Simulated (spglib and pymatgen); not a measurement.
# NaNiAsO$_{4}$ structure problem

Space group R-3, hexagonal axes (No. 148); a = b = 5.0260 Å, c = 26.6928 Å, α = β = 90.00°, γ = 120.00°

```csv
atom,site,symmetry,x,y,z
Na,6c,3.,0.0000,0.0000,0.2127
Ni,6c,3.,0.0000,0.0000,0.3358
As,6c,3.,0.0000,0.0000,0.0661
O,6c,3.,0.0000,0.0000,0.1291
O,18f,1,0.3319,0.0087,0.2877
```

Question: With the formal charges Na +1, Ni +2, As +5, O -2, give the electrostatic site potentials and the Ewald energy per formula unit.

Answer: Ewald energy -268.30 eV per NaNiAsO4 (-25887 kJ/mol). Potentials: Na (6c) -13.05 V, Ni (6c) -24.14 V, As (6c) -51.66 V, O (6c) 24.40 V, O (18f) 28.03 V (zero of potential: the cell average). This is the point-charge term alone, without repulsion, polarisation or covalency.

Coordinates from mp-558835 of the Materials Project (computed, not measured). (spglib and pymatgen; tolerance 0.01 Å.)
